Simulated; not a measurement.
A self-consistent single point of a (100) slab of AlB2 (cut from a parent of space group no. 191; 9 atoms in the cell) with the unnamed code.

Method: PBEsol, PAW files made with PBE (plane waves; the unnamed code).

```xyz
9
Lattice="3.0010 0.0000 0.0000 0.0000 3.2502 0.0000 0.0000 0.0000 20.9304" Properties=species:S:1:pos:R:3 pbc="T T T"
Al     0.7502     0.0000     7.8663
B      2.2507     1.6251     7.0000
B      2.2507     1.6251     8.7326
Al     2.2507     0.0000    10.4652
B      0.7502     1.6251     9.5989
B      0.7502     1.6251    11.3315
Al     0.7502     0.0000    13.0641
B      2.2507     1.6251    12.1978
B      2.2507     1.6251    13.9304
```

Reference input (self-consistent single point, DFT, PBEsol, plane waves, PAW files made with PBE): basis.ecutwfc = 420 eV; kpoints.mp_grid.grid = 10 9 1; hamiltonian.xc = pbesol; hamiltonian.pseudopotentials = {kind: paw} (the program's default PAW files); scf.occupations.method = gaussian; scf.occupations.width = 0.1 eV. This run's input differs from it in these lines:

Input for the unnamed code:
```diff
@@ -19,3 +19,3 @@
 kpoints:
-  mp_grid: { grid: [10, 9, 1] }
+  mp_grid: { grid: [17, 16, 1] }
 hamiltonian:
```

The program printed (abridged):

```
SCF iter   1: F=—  HF=-2489.183727 eV  |F-HF|=—  |Δ(HF+E_count)|=         —  Δρ=5.29e-2  dr2=1.56e1  ethr=3.10e-3  ⟨swp⟩=8.7  Hψ=13327  notcnv=0  defer=12
all-band conjugate gradients solve this SCF's bands
preconditioner: auto → LDOS
SCF iter   2: F=—  HF=-2485.187987 eV  |F-HF|=—  |Δ(HF+E_count)|=    4.00e0  Δρ=2.11e-2  dr2=1.24e0  ethr=3.10e-3  ⟨swp⟩=3.8  Hψ=5622  notcnv=0  defer=302
   [... lines left out ...]
SCF iter   5: F=—  HF=-2484.825613 eV  |F-HF|=—  |Δ(HF+E_count)|=   3.44e-4  Δρ=1.62e-4  dr2=1.01e-4  ethr=4.19e-6  ⟨swp⟩=2.5  Hψ=2949  notcnv=0  defer=290
SCF iter   6: F=—  HF=-2484.825641 eV  |F-HF|=—  |Δ(HF+E_count)|=   2.79e-5  Δρ=4.38e-5  dr2=5.41e-6  ethr=3.76e-7  ⟨swp⟩=2.7  Hψ=3122  notcnv=0  defer=290
SCF iter   7: F=—  HF=-2484.825643 eV  |F-HF|=—  |Δ(HF+E_count)|=   1.73e-6  Δρ=9.89e-6  dr2=3.59e-7  ethr=2.00e-8  ⟨swp⟩=2.7  Hψ=3228  notcnv=0  defer=290
SCF iter   8: F=-2484.825643 eV  HF=-2484.825643 eV  |F-HF|=7.39e-8  |Δ(HF+E_count)|=   1.98e-7  Δρ=1.84e-6  dr2=8.49e-9  ethr=3.70e-10  ⟨swp⟩=17.9  Hψ=15067  notcnv=0
SCF 1 converged in 8 iterations: F = -2484.825643 eV  dr2 = 8.49e-9
Free energy (F): -2484.825643 eV
Internal energy: -2484.815257 eV  (E = F + TS)
E sigma→0 (E₀):  -2484.820450 eV
Entropy (-TS):   -0.010386 eV (-1.154 meV/atom)
Fermi energy:    0.536938 eV
--- Forces (eV/Å), atoms counted from 1 ---
  atom   1  Al     0.00000000     0.00000000    -1.78473243
  atom   2  B      0.00000000     0.00000000     1.18899861
  atom   3  B      0.00000000     0.00000000    -0.17831249
  atom   4  Al    -0.00000000     0.00000000     0.00000000
  atom   5  B      0.00000000     0.00000000     0.40810360
  atom   6  B      0.00000000     0.00000000    -0.40810360
  atom   7  Al     0.00000000     0.00000000     1.78473243
  atom   8  B      0.00000000     0.00000000     0.17831249
  atom   9  B      0.00000000     0.00000000    -1.18899861
--- Stress (GPa, compression-positive) ---
       -5.700007       0.000000       0.000000
        0.000000      -4.928029       0.000000
        0.000000       0.000000       0.743227
  P = ⅓ Tr σ = -3.2949 GPa (-32.949 kbar)
  The stress holds the Pulay correction. Without it, at fixed plane waves, as pw.x and ABINIT print it: P = -3.3432 GPa
```

The run converged in 8 iterations. Against the reference run the free energy rises by 4.0 meV/atom and the largest force moves little (1.781 to 1.785 eV/Å).

The starting cell has typed, rounded lattice constants, without a prior relaxation at this level. The slab is cut from that crystal, and its faces are unrelaxed. Its lattice was rescaled by up to half a per cent. Spin polarisation is off, though cut faces can carry moments; the slab shows no gap. Forces in this geometry exceed 1 eV/Å.
